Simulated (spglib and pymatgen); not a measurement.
SmZnRh structure problem

SmZnRh: orthorhombic, a = 7.0167 Å, b = 4.0560 Å, c = 8.1554 Å, α = 90.00°, β = 90.00°, γ = 90.00°.

### Question
Compute d for (110) and (130) and their interplanar angle.

### Answer
d(110) = 3.512 Å, d(130) = 1.328 Å, angle between normals 19.1°; both lie in the zone [001].

### Question
Give the spacings of the planes (032) and (-1 1 2) and the angle between them.

### Answer
d(032) = 1.283 Å, d(-1 1 2) = 2.661 Å, angle between normals 34.1°; both lie in the zone [4 -2 3].

### Question
Compute d for (2 0 -1) and (-1 3 -2) and their interplanar angle.

### Answer
d(2 0 -1) = 3.223 Å, d(-1 3 -2) = 1.262 Å, angle between normals 92.5°; both lie in the zone [356].

The structure is the DFT-relaxed one (GGA, GGA+U or r2SCAN) of Materials Project entry mp-13376. Analysis: spglib and pymatgen, 0.01 Å.
